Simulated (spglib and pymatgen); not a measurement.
## NbFeO₄ structure problem

Space group C2/m (No. 12); a = 12.594 Å, b = 3.864 Å, c = 6.712 Å, α = 90.00°, β = 107.48°, γ = 90.00°

| atom | site | symmetry | x | y | z |
|---|---|---|---|---|---|
| Nb | 4i | m | 0.3958 | 0.0000 | 0.2703 |
| Fe | 4i | m | 0.3028 | 0.0000 | 0.6881 |
| O | 4i | m | 0.2442 | 0.0000 | 0.3540 |
| O | 4i | m | 0.1358 | 0.0000 | 0.7017 |
| O | 4i | m | 0.0545 | 0.5000 | 0.3657 |
| O | 4i | m | 0.1377 | 0.5000 | 0.0146 |

Q: Which reflections appear in the electron diffraction pattern down [211]?

A: one of each Friedel pair, out to 0.90 1/Å (kinematic intensities, thin crystal, no double diffraction; above 0.5 % of the strongest):

| hkl | g (1/Å) | d (Å) | I (%) |
|---|---|---|---|
| 1 -1 -1 | 0.301 | 3.324 | 0.7 |
| 1 1 -3 | 0.520 | 1.924 | 51 |
| 2 -2 -2 | 0.602 | 1.662 | 0.8 |
| 0 2 -2 | 0.605 | 1.654 | 100 |
| 3 -1 -5 | 0.789 | 1.268 | 9.7 |
| 1 -3 1 | 0.801 | 1.248 | 1.0 |
| 3 -3 -3 | 0.902 | 1.108 | 6.1 |

Structure: Materials Project mp-31761, relaxed with DFT. Analysis: spglib and pymatgen, 0.01 Å.
